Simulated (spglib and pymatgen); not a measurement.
# Ce2(B2Rh3)3: one structure

Ce2(B2Rh3)3: hexagonal, a = 5.6253 Å, b = 5.6253 Å, c = 8.5243 Å, α = 90.00°, β = 90.00°, γ = 120.00°.

**Question.** Compute d for (232) and (203) and their interplanar angle.

**Answer.** d(232) = 1.081 Å, d(203) = 1.849 Å, angle between normals 41.0°; both lie in the zone [9 -2 -6].

**Question.** Give the spacings of the planes (1 -2 3) and (3 3 -2) and the angle between them.

**Answer.** d(1 -2 3) = 1.999 Å, d(3 3 -2) = 0.916 Å, angle between normals 119.9°; both lie in the zone [-5 11 9].

**Question.** Give the spacings of the planes (3 -2 -1) and (-1 1 0) and the angle between them.

**Answer.** d(3 -2 -1) = 1.800 Å, d(-1 1 0) = 4.872 Å, angle between normals 157.5°; both lie in the zone [111].

Coordinates from mp-1227070 of the Materials Project (computed, not measured). Analysis: spglib and pymatgen, 0.01 Å.
